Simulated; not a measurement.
## Moving the knobs of a GW run on BaNaYWO6 (F-43m)

Aim: change settings of a G0W0 run on BaNaYWO6 (F-43m) and see what moves.

Method: G0W0 on PBE, plane waves, PAW; PAW set soft_1.

Most raw output is cut from this account.

## (1) The starting structure

Symmetry: F-43m, No. 216, cubic system. The conventional cell has a = 8.414 Å, b = 8.414 Å, c = 8.414 Å, α = 90.00°, β = 90.00°, γ = 90.00°. Na has 12 O at 2.98 Å nearest. Nearest to Ba lie 12 O at 2.98 Å. Nearest to Y lie 6 O at 2.25 Å. W has 6 O at 1.96 Å nearest. Nearest to O lie 1 W at 1.96 Å and 1 Y at 2.25 Å and 2 Ba at 2.98 Å and 2 Na at 2.98 Å. Farther neighbours and most contacts between anions are not listed.

As a file:

```cif
data_structure
_symmetry_space_group_name_H-M 'F-43m'
_symmetry_Int_Tables_number 216
_cell_length_a 8.4136
_cell_length_b 8.4136
_cell_length_c 8.4136
_cell_angle_alpha 90.000
_cell_angle_beta 90.000
_cell_angle_gamma 90.000
_cell_volume 595.58
loop_
_atom_site_label
_atom_site_type_symbol
_atom_site_symmetry_multiplicity
_atom_site_Wyckoff_symbol
_atom_site_fract_x
_atom_site_fract_y
_atom_site_fract_z
_atom_site_occupancy
Na1 Na 4 d 0.25000 0.25000 0.75000 1
Ba1 Ba 4 c 0.25000 0.25000 0.25000 1
Y1 Y 4 b 0.50000 0.00000 0.00000 1
W1 W 4 a 0.00000 0.00000 0.00000 1
O1 O 24 f 0.23245 0.00000 0.00000 1
```

The cell and positions are those that the Materials Project relaxed with its own functionals (PBE, PBE+U or r2SCAN), kept fixed. Spin-orbit coupling is left out unless a step names it.

## (2) The base run: 2×2×2 mesh, 379 empty bands, screening to 108 eV, PAW set soft_1 files

Now the one-shot GW correction: screening in the RPA, then the self-energy of the levels asked for. This step takes PAW set soft_1 files.

Input file input.yaml:

```yaml
crystal:
  lattice:
    - [0.0, 4.20678254, 4.20678254]
    - [4.20678254, 0.0, 4.20678254]
    - [4.20678254, 4.20678254, 0.0]
  atoms:
    - { symbol: Na, position: [0.25, 0.25, 0.25] }
    - { symbol: Ba, position: [0.75, 0.75, 0.75] }
    - { symbol: "Y", position: [0.5, 0.5, 0.5] }
    - { symbol: W, position: [0.0, 0.0, 0.0] }
    - { symbol: O, position: [0.7675462, 0.2324538, 0.2324538] }
    - { symbol: O, position: [0.2324538, 0.7675462, 0.7675462] }
    - { symbol: O, position: [0.7675462, 0.7675462, 0.2324538] }
    - { symbol: O, position: [0.2324538, 0.2324538, 0.7675462] }
    - { symbol: O, position: [0.2324538, 0.7675462, 0.2324538] }
    - { symbol: O, position: [0.7675462, 0.2324538, 0.7675462] }
kpoints:
  mp_grid: { grid: [2, 2, 2] }
hamiltonian:
  xc: pbe
  pseudopotentials: { kind: paw, paw: { folder: soft_1 } }
scf:
  occupations: { method: fixed }
gw:
  n_empty_bands: 379
  ecut_chi: 108
  qp_bands: [v3, c3]
  qp_kpoints: band_edges
  screening: { model: contour_deformation }
```

On the command line:

```sh
$ dft run input.yaml --threads 2 --pin off --max-ram 92160MiB --backend cuda --events-out ev --progress --plain --runs-dir out --devices 1 --max-vram 13GiB
```

Wall time 13 s (1 × NVIDIA H100 80GB HBM3 (shared by 6 runs) with 2 threads of AMD EPYC 7R13 (Zen 3), shared host); peak memory 1.2 GiB.

This step gave:

```
bands summed                                 : 419
RPA ε∞ on this mesh (eigenvalues)            : 5.223, 5.223, 5.223
plane waves in the screening matrix          : 339
q-points in the mesh                         : 8
G0W0 gap on the mesh                         : 3.599 eV
k of the valence top                         : 0, 0, 0
k of the conduction bottom                   : 0, -0.5, -0.5
starting gap on the mesh                     : 2.385 eV
Z at the valence top                         : 0.7193
Z at the conduction bottom                   : 0.7809
least direct G0W0 gap on the computed points : 3.627 eV
```

The gap on the mesh goes from 2.38 eV to 3.60 eV, a correction of +1.21 eV. Between the two edge states, bare exchange in place of the xc potential would open the gap by 10.46 eV, and correlation takes back 9.24 eV.

## (3) Variant: wavefunction cutoff

input.yaml: that of step 2 with these lines changed.

```diff
@@ -24,4 +24,4 @@
 gw:
-  n_empty_bands: 379
-  ecut_chi: 108
+  n_empty_bands: 338
+  ecut_chi: 100
   qp_bands: [v3, c3]
@@ -29 +29,3 @@
   screening: { model: contour_deformation }
+basis:
+  ecutwfc: 300
```

The job ended after 12 s (1 × NVIDIA H100 80GB HBM3 (shared by 6 runs) with 2 threads; peak memory 1.2 GiB).

The G0W0 gap on the mesh is 3.614 eV.

Against the base:

| setting | base | variant |
| --- | --- | --- |
| empty bands | 379 | 338 |
| screening cutoff (eV) | 108 | 100 |
| typed cutoff | - | 300 |

| quantity | variant | base |
| --- | --- | --- |
| starting gap on the mesh | 2.392 | 2.385 |
| G0W0 gap on the mesh | 3.614 | 3.599 |
| least direct G0W0 gap on the computed points | 3.639 | 3.627 |
| Z at the valence top | 0.720 | 0.719 |
| Z at the conduction bottom | 0.781 | 0.781 |

## (4) Variant: plasmon pole at a typed frequency

input.yaml: that of step 3 with these lines changed.

```diff
@@ -28,4 +28,3 @@
   qp_kpoints: band_edges
-  screening: { model: contour_deformation }
-basis:
-  ecutwfc: 300
+  screening: { model: godby_needs }
+  plasmon_pole_fit_frequency: 15
```

Elapsed: 9.2 s, on 1 × NVIDIA H100 80GB HBM3 (shared by 6 runs) with 2 threads; peak memory 1.3 GiB; 8.7 s of CPU time.

The G0W0 gap on the mesh is 3.609 eV.

Against the base:

| setting | base | variant |
| --- | --- | --- |
| empty bands | 379 | 338 |
| screening cutoff (eV) | 108 | 100 |
| frequency model | contour deformation | plasmon pole |
| plasmon pole fit frequency | - | 15 |

| quantity | variant | base |
| --- | --- | --- |
| starting gap on the mesh | 2.385 | 2.385 |
| G0W0 gap on the mesh | 3.609 | 3.599 |
| least direct G0W0 gap on the computed points | 3.639 | 3.627 |
| Z at the valence top | 0.740 | 0.719 |
| Z at the conduction bottom | 0.793 | 0.781 |

## (5) Outcome

- base: 3.60 eV, 13 s
- wavefunction cutoff: 3.61 eV, 12 s
- plasmon pole at a typed frequency: 3.61 eV, 9.2 s

**Reading.** Wavefunction cutoff: the gap moves by +0.02 eV (the plane-wave cutoff goes from 420 to 300 eV). The variant differs from the base in empty bands, screening cutoff and typed cutoff together, so the change can't be laid to one of them. Plasmon pole at a typed frequency: the gap moves by +0.01 eV. The variant differs from the base in empty bands, screening cutoff, frequency model and plasmon pole fit frequency together, so the change can't be laid to one of them. All runs here use a coarse mesh and modest cutoffs; they test settings and are not final values. The 2×2×2 mesh is coarse for this cell (its supercell is 12 Å along the shortest edge). The RPA ε∞ on it, from the PBE start, is 5.22; such meshes misread the long-range screening, most where the gap is narrow. The many-body steps are scalar-relativistic: spin-orbit coupling is not in them.

[Paths, hosts, dates, memory and timing lines, banners, echoed tables and standing remarks are left out of the program output.]

[Logs are printed without paths, hosts, clocks, repeated set-up lines and the standing remarks that a program may print on its own settings, such as how far it seeks lower states.]

[Runs of the session that timed out or met a known fault of the program may be left out.]

[Cells called generated may have been cut or substituted from an entry of the Crystallography Open Database or the Materials Project.]

[Hosts, paths, dates, database ids (printed as entryN), source tags and the programs' standing remarks are cut or masked in the printed files.]
